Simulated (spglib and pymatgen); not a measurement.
## K$_{2}$Si$_{4}$O$_{9}$: one structure

```yaml
crystal:
  lattice:
    - [4.93890, 0.00000, 0.00000]
    - [0.13455, 8.34534, 0.00000]
    - [0.06752, 3.91852, 11.47322]
  atoms:
    - { symbol: K, position: [0.74260, 0.58690, 0.34760] }
    - { symbol: K, position: [0.25740, 0.41310, 0.65240] }
    - { symbol: K, position: [0.23660, 0.93580, 0.13880] }
    - { symbol: K, position: [0.76340, 0.06420, 0.86120] }
    - { symbol: Si, position: [0.71610, 0.18370, 0.55400] }
    - { symbol: Si, position: [0.28390, 0.81630, 0.44600] }
    - { symbol: Si, position: [0.20510, 0.44230, 0.14600] }
    - { symbol: Si, position: [0.79490, 0.55770, 0.85400] }
    - { symbol: Si, position: [0.21070, 0.19960, 0.39930] }
    - { symbol: Si, position: [0.78930, 0.80040, 0.60070] }
    - { symbol: Si, position: [0.70640, 0.67090, 0.06310] }
    - { symbol: Si, position: [0.29360, 0.32910, 0.93690] }
    - { symbol: O, position: [0.71420, 0.65100, 0.71900] }
    - { symbol: O, position: [0.28580, 0.34900, 0.28100] }
    - { symbol: O, position: [0.90190, 0.22960, 0.43440] }
    - { symbol: O, position: [0.09810, 0.77040, 0.56560] }
    - { symbol: O, position: [0.39400, 0.60460, 0.09270] }
    - { symbol: O, position: [0.60600, 0.39540, 0.90730] }
    - { symbol: O, position: [0.40380, 0.21160, 0.50330] }
    - { symbol: O, position: [0.59620, 0.78840, 0.49670] }
    - { symbol: O, position: [0.75950, 0.69190, 0.92460] }
    - { symbol: O, position: [0.24050, 0.30810, 0.07540] }
    - { symbol: O, position: [0.89350, 0.50750, 0.14070] }
    - { symbol: O, position: [0.10650, 0.49250, 0.85930] }
    - { symbol: O, position: [0.24330, 0.02000, 0.37640] }
    - { symbol: O, position: [0.75670, 0.98000, 0.62360] }
    - { symbol: O, position: [0.76810, 0.29550, 0.63310] }
    - { symbol: O, position: [0.23190, 0.70450, 0.36690] }
    - { symbol: O, position: [0.24900, 0.16260, 0.90730] }
    - { symbol: O, position: [0.75100, 0.83740, 0.09270] }
```

Problem. Convert this structure to an XYZ file.

Solution. 
```xyz
30
Lattice="4.9389 0.0000 0.0000 0.1346 8.3453 0.0000 0.0675 3.9185 11.4732" Properties=species:S:1:pos:R:3 pbc="T T T"
K      3.7701     6.2600     3.9881
K      1.3709     6.0039     7.4851
K      1.3038     8.3535     1.5925
K      3.8371     3.9104     9.8807
Si     3.5989     3.7039     6.3562
Si     1.5421     8.5600     5.1171
Si     1.0823     4.2632     1.6751
Si     4.0586     8.0006     9.7981
Si     1.0944     3.2304     4.5813
Si     4.0465     9.0335     6.8920
Si     3.5834     5.8461     0.7240
Si     1.5576     6.4177    10.7493
O      3.6635     8.2502     8.2492
O      1.4775     4.0136     3.2240
O      4.5146     3.6183     4.9840
O      0.6264     8.6456     6.4893
O      2.0335     5.4088     1.0636
O      3.1074     6.8550    10.4096
O      2.0568     3.7381     5.7745
O      3.0842     8.5258     5.6987
O      3.9066     9.3972    10.6081
O      1.2344     2.8667     0.8651
O      4.4907     4.7866     1.6143
O      0.6503     7.4773     9.8589
O      1.2297     1.6418     4.3185
O      3.9112    10.6220     7.1547
O      3.8761     4.9469     7.2637
O      1.2649     7.3170     4.2095
O      1.3129     4.9122    10.4096
O      3.8280     7.3516     1.0636
```

Coordinates from mp-558603 of the Materials Project (computed, not measured). Analysis: spglib and pymatgen, 0.01 Å.
